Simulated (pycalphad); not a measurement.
An equivalent pycalphad script:

```python
from pycalphad import Database, equilibrium, calculate, variables as v
import numpy as np
db = Database('COST507.tdb')
comps = ['CU', 'AL', 'VA']
phases = ['ALCU_DELTA', 'ALCU_EPSILON', 'ALCU_ETA', 'ALCU_PRIME', 'ALCU_THETA', 'ALCU_ZETA', 'BCC_A2', 'FCC_A1', 'GAMMA_D83', 'GAMMA_H', 'LIQUID']
eq = equilibrium(db, comps, phases, {v.X('AL'): 0.428, v.T: np.arange(2050, 499, -75), v.P: 101325, v.N: 1}, output=['HM', 'SM'])
```

Computed with pycalphad from the COST 507 light-alloy database (1999), at 1 atm. The database dates from 1999; later assessments differ in places, in temperatures and in the compounds included. Amounts are mole fractions of atoms. Kinetics are ignored, which matters at the lower temperatures.

Results at three of the temperatures:

```
T = 1900.00 K, P = 101325 Pa, N = 1 mol of atoms
G = -143457 J/mol, H = 42250 J/mol, S = 97.74 J/(mol K)  (SER reference)
chemical potentials (J/mol): Cu -142366, Al -144915
phase             fraction      x(Cu)      x(Al)
LIQUID              1.0000     0.5720     0.4280
```

```
T = 1000.00 K, P = 101325 Pa, N = 1 mol of atoms
G = -65235 J/mol, H = 1550 J/mol, S = 66.78 J/(mol K)  (SER reference)
chemical potentials (J/mol): Cu -68810, Al -60456
phase             fraction      x(Cu)      x(Al)
ALCU_EPSILON        1.0000     0.5720     0.4280
```

```
T = 700.00 K, P = 101325 Pa, N = 1 mol of atoms
G = -47380 J/mol, H = -10530 J/mol, S = 52.64 J/(mol K)  (SER reference)
chemical potentials (J/mol): Cu -53507, Al -39192
phase             fraction      x(Cu)      x(Al)
ALCU_ZETA           0.5600     0.5500     0.4500
ALCU_DELTA          0.4400     0.6000     0.4000
```

Changes of the phase set, refined by bisection:

| T (K) | phases above | phases below |
|---|---|---|
| 1196.0 | liquid | bcc + liquid |
| 1124.0 | bcc + liquid | ALCU_EPSILON + liquid |
| 1105.4 | ALCU_EPSILON + liquid | ALCU_EPSILON |
| 967.1 | ALCU_EPSILON | ALCU_EPSILON + GAMMA_D83 |
| 959.7 | ALCU_EPSILON + GAMMA_D83 | ALCU_DELTA + ALCU_EPSILON |
| 855.8 | ALCU_DELTA + ALCU_EPSILON | ALCU_DELTA + ALCU_ZETA |

Database names, with the compositions (at.%) that they take in these runs: ALCU_EPSILON: Cu 57 Al 43; ALCU_DELTA: Cu 60 Al 40; ALCU_ZETA: Cu 55 Al 45.
